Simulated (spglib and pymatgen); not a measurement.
**RbMn4O8 in C2/m**

```cif
data_Mn8O16Rb2
_chemical_formula_sum 'Rb2 Mn8 O16'
_space_group_name_H-M_alt 'C2/m'
_space_group_IT_number 12
_space_group_name_Hall '-C 2y'
_cell_length_a 13.82100
_cell_length_b 2.93402
_cell_length_c 9.76559
_cell_angle_alpha 90.000
_cell_angle_beta 134.237
_cell_angle_gamma 90.000
loop_
_atom_site_label
_atom_site_type_symbol
_atom_site_symmetry_multiplicity
_atom_site_Wyckoff_symbol
_atom_site_fract_x
_atom_site_fract_y
_atom_site_fract_z
_atom_site_occupancy
Rb1 Rb 2 b 0.00000 0.50000 0.00000 1
Mn1 Mn 4 i 0.35002 0.00000 0.51676 1
Mn2 Mn 4 i 0.16382 0.00000 0.81637 1
O1 O 4 i 0.45842 0.00000 0.28511 1
O2 O 4 i 0.15755 0.00000 0.35879 1
O3 O 4 i 0.15800 0.00000 0.61651 1
O4 O 4 i 0.20728 0.00000 0.05562 1
```

### Question
How many optical modes are there at Γ, of which symmetry, and which show in IR and Raman spectra?

### Answer
Point group 2/m, 13 atoms in the primitive cell, 39 modes. Γ = 12Ag + 6Bg + 7Au + 14Bu. Acoustic: Au + 2Bu. IR active: 6Au + 12Bu. Raman active: 12Ag + 6Bg. Silent: none. (Labels as in phonopy's character tables, standard setting.)

The structure is the DFT-relaxed one (GGA, GGA+U or r2SCAN) of Materials Project entry mp-752932. Analysis: spglib and pymatgen, 0.01 Å.
